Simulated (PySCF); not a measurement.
Gas-phase reaction: ZrCl₃OH + HOCl → ZrO₂ + 2 Cl + 2 HCl

Method: PySCF energies plus ideal-gas RRHO corrections (1 bar). S°(298 K) at PBE0/def2-TZVP differs from the NASA 1993 table for ZrO₂ (-6 J/mol/K); whether the harmonic model or the table's entry is off was not settled. † marks an energy on the PBE0/def2-TZVP geometry and frequencies; other levels use their own. MP2 freezes the core. Open shells (unrestricted): Cl (multiplicity 2, electronic degeneracy 6); the rest are closed-shell singlets. Spin-orbit splitting is ignored; it lowers the true energy and changes the entropy of Cl. Zr: scalar-relativistic def2 core potential, no spin-orbit coupling. ZrCl₃OH: computed as isolated molecules; such fragments, hydroxides, amides, oligomers or adducts are transient or little studied in the gas. MP2 isn't extrapolated to the basis-set limit; its ΔH°(298 K) is 779.9 kJ in def2-SVP and 822.4 kJ in def2-TZVPP. The harmonic model lacks anharmonicity and excited electronic states, which grow with temperature; levels with a mode under 35 cm⁻¹ are left out. Soft modes under 120 cm⁻¹ make the harmonic entropy rough for ZrCl₃OH.

| level | ΔE electronic, kJ | ΔH°(298 K), kJ | ΔS°(298 K), J/K | ΔG°(2000 K), kJ |
|---|---|---|---|---|
| MP2/def2-SVP† | 802 | 780 | 358 | 84 |
| MP2/def2-TZVPP† | 844 | 822 | 358 | 126 |
| PBE0/def2-QZVP† | 894 | 872 | 358 | 175 |
| PBE0/def2-TZVP | 894 | 871 | 358 | 175 |
| ωB97M-V/def2-TZVP† | 919 | 897 | 358 | 201 |
ΔH° is lowest at MP2/def2-SVP† and highest at ωB97M-V/def2-TZVP†. No reference value is set beside these.
